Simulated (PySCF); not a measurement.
Gas-phase reaction: CrO₃ + Cl₂ → CrO₂Cl₂ + O

Energies from PySCF, thermal terms from the rigid-rotor harmonic-oscillator model, ideal gas at 1 bar. S°(298 K) at PBE0/def2-TZVP differs from the NASA 1993 table for CrO₃ (+11 J/mol/K); whether the harmonic model or the table's entry is off was not settled. † marks an energy on the PBE0/def2-TZVP geometry and frequencies. CCSD(T) freezes the core. Open shells (unrestricted): O (multiplicity 3, electronic degeneracy 9); the rest are closed-shell singlets. Spin-orbit splitting is ignored; it lowers the true energy and changes the entropy of O. B3LYP is the form with VWN-RPA correlation. CCSD(T) isn't extrapolated to the basis-set limit; its ΔH°(298 K) is -12.7 kJ in def2-SVP and 9.3 kJ in def2-TZVPP. The harmonic model lacks anharmonicity and excited electronic states, which grow with temperature; levels with a mode under 35 cm⁻¹ are left out. Strong static correlation: CrO₃. Warning, large T1 diagnostic: CrO₂Cl₂, CrO₃ (CCSD(T)/def2-SVP†).

ΔH° and ΔS° at 298 K: B3LYP/def2-TZVP† 29 kJ, -12 J/K; BLYP/def2-TZVP† 65 kJ, -12 J/K; CCSD(T)/def2-SVP† -13 kJ, -12 J/K.

**Question.** With the heat capacities included, give log10 K (1 bar) at 800, 1000, 1200, 1400, 1800 K from B3LYP/def2-TZVP†, BLYP/def2-TZVP†, CCSD(T)/def2-SVP†.

**Answer.** 
```json
[
 {"T (K)": "800", "B3LYP/def2-TZVP†": "-2.3", "BLYP/def2-TZVP†": "-4.7", "CCSD(T)/def2-SVP†": "0.4"},
 {"T (K)": "1000", "B3LYP/def2-TZVP†": "-1.8", "BLYP/def2-TZVP†": "-3.7", "CCSD(T)/def2-SVP†": "0.3"},
 {"T (K)": "1200", "B3LYP/def2-TZVP†": "-1.5", "BLYP/def2-TZVP†": "-3.1", "CCSD(T)/def2-SVP†": "0.3"},
 {"T (K)": "1400", "B3LYP/def2-TZVP†": "-1.3", "BLYP/def2-TZVP†": "-2.6", "CCSD(T)/def2-SVP†": "0.3"},
 {"T (K)": "1800", "B3LYP/def2-TZVP†": "-0.9", "BLYP/def2-TZVP†": "-2.0", "CCSD(T)/def2-SVP†": "0.3"}
]
```
